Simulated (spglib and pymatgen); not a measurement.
Space group Pnma (No. 62); a = 5.5359 Å, b = 7.5414 Å, c = 5.2346 Å, α = 90.00°, β = 90.00°, γ = 90.00°

```csv
atom,site,symmetry,x,y,z
Dy,4c,.m.,0.0682,0.2500,0.9811
Cr,4b,-1,0.0000,0.0000,0.5000
O,8d,1,0.1975,0.5557,0.1927
O,4c,.m.,0.4633,0.2500,0.1090
```

Problem. Generate every atomic position in the conventional cell.

Solution. 20 atoms, in fractional coordinates:

```json
[
 {"atom": "Dy", "x": "0.0682", "y": "0.2500", "z": "0.9811"},
 {"atom": "Dy", "x": "0.4318", "y": "0.7500", "z": "0.4811"},
 {"atom": "Dy", "x": "0.5682", "y": "0.2500", "z": "0.5189"},
 {"atom": "Dy", "x": "0.9318", "y": "0.7500", "z": "0.0189"},
 {"atom": "Cr", "x": "0.0000", "y": "0.0000", "z": "0.5000"},
 {"atom": "Cr", "x": "0.0000", "y": "0.5000", "z": "0.5000"},
 {"atom": "Cr", "x": "0.5000", "y": "0.0000", "z": "0.0000"},
 {"atom": "Cr", "x": "0.5000", "y": "0.5000", "z": "0.0000"},
 {"atom": "O", "x": "0.1975", "y": "0.5557", "z": "0.1927"},
 {"atom": "O", "x": "0.1975", "y": "0.9443", "z": "0.1927"},
 {"atom": "O", "x": "0.3025", "y": "0.0557", "z": "0.6927"},
 {"atom": "O", "x": "0.3025", "y": "0.4443", "z": "0.6927"},
 {"atom": "O", "x": "0.6975", "y": "0.5557", "z": "0.3073"},
 {"atom": "O", "x": "0.6975", "y": "0.9443", "z": "0.3073"},
 {"atom": "O", "x": "0.8025", "y": "0.0557", "z": "0.8073"},
 {"atom": "O", "x": "0.8025", "y": "0.4443", "z": "0.8073"},
 {"atom": "O", "x": "0.0367", "y": "0.7500", "z": "0.6090"},
 {"atom": "O", "x": "0.4633", "y": "0.2500", "z": "0.1090"},
 {"atom": "O", "x": "0.5367", "y": "0.7500", "z": "0.8910"},
 {"atom": "O", "x": "0.9633", "y": "0.2500", "z": "0.3910"}
]
```

Structure: Materials Project mp-19381, relaxed with DFT. Analysis: spglib and pymatgen, 0.01 Å.
